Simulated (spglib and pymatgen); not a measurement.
**Tb₂SiGe in Amm2**

```cif
data_Ge2Si2Tb4
_chemical_formula_sum 'Tb4 Si2 Ge2'
_space_group_name_H-M_alt 'Amm2'
_space_group_IT_number 38
_space_group_name_Hall 'A 2 -2'
_cell_length_a 3.89553
_cell_length_b 4.30036
_cell_length_c 10.65284
_cell_angle_alpha 90.000
_cell_angle_beta 90.000
_cell_angle_gamma 90.000
loop_
_atom_site_label
_atom_site_type_symbol
_atom_site_symmetry_multiplicity
_atom_site_Wyckoff_symbol
_atom_site_fract_x
_atom_site_fract_y
_atom_site_fract_z
_atom_site_occupancy
Tb1 Tb 2 b 0.50000 0.50000 0.36078 1
Tb2 Tb 2 a 0.00000 0.00000 0.14024 1
Si1 Si 2 a 0.00000 0.00000 0.41959 1
Ge1 Ge 2 b 0.50000 0.50000 0.07938 1
```

Question: How many optical modes are there at Γ, of which symmetry, and which show in IR and Raman spectra?

Answer: Point group mm2, 4 atoms in the primitive cell, 12 modes. Γ = 4A1 + 4B1 + 4B2. Acoustic: A1 + B1 + B2. IR active: 3A1 + 3B1 + 3B2. Raman active: 3A1 + 3B1 + 3B2. Silent: none. (Labels as in phonopy's character tables, standard setting.)

Question: Can this crystal be polar, piezoelectric or chiral, and how many independent tensor components has it?

Answer: 
```
Item                                                                                   Result
------------------------  -------------------------------------------------------------------
Point group                                                                               mm2
Centre of inversion                                                                        no
Chiral (Sohncke) group                                                                     no
Spontaneous polarisation                                                allowed, components z
Dielectric tensor                                       3 independent; non-zero ε11, ε22, ε33
Piezoelectric tensor                          5 independent; non-zero d15, d24, d31, d32, d33
Elastic tensor            9 independent; non-zero C11, C12, C13, C22, C23, C33, C44, C55, C66
```

(Cartesian frame: a along x, b in the xy plane; Voigt indices.)

The structure is the DFT-relaxed one (GGA, GGA+U or r2SCAN) of Materials Project entry mp-1217674. (spglib and pymatgen; tolerance 0.01 Å.)
